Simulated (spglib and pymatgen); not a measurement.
Space group Pbcm (No. 57); a = 5.685 Å, b = 7.924 Å, c = 13.627 Å, α = β = γ = 90.00°

```json
[
 {"atom": "Sm", "site": "8e", "symmetry": "1", "x": "0.1519", "y": "0.0979", "z": "0.0989"},
 {"atom": "Sm", "site": "4d", "symmetry": "..m", "x": "0.6309", "y": "0.2371", "z": "0.2500"},
 {"atom": "Ge", "site": "4d", "symmetry": "..m", "x": "0.1351", "y": "0.3882", "z": "0.2500"},
 {"atom": "Ge", "site": "4c", "symmetry": "2..", "x": "0.6173", "y": "0.2500", "z": "0.0000"},
 {"atom": "Ru", "site": "8e", "symmetry": "1", "x": "0.3525", "y": "0.4678", "z": "0.0907"}
]
```

Question: Do the factor-group analysis of the Γ-point phonons.

Answer: Point group mmm, 28 atoms in the primitive cell, 84 modes. Γ = 11Ag + 12B1g + 10B2g + 9B3g + 9Au + 10B1u + 12B2u + 11B3u. Acoustic: B1u + B2u + B3u. IR active: 9B1u + 11B2u + 10B3u. Raman active: 11Ag + 12B1g + 10B2g + 9B3g. Silent: 9Au. (Labels as in phonopy's character tables, standard setting.)

Coordinates from mp-1194691 of the Materials Project (computed, not measured). Worked out with spglib and pymatgen to 0.01 Å.
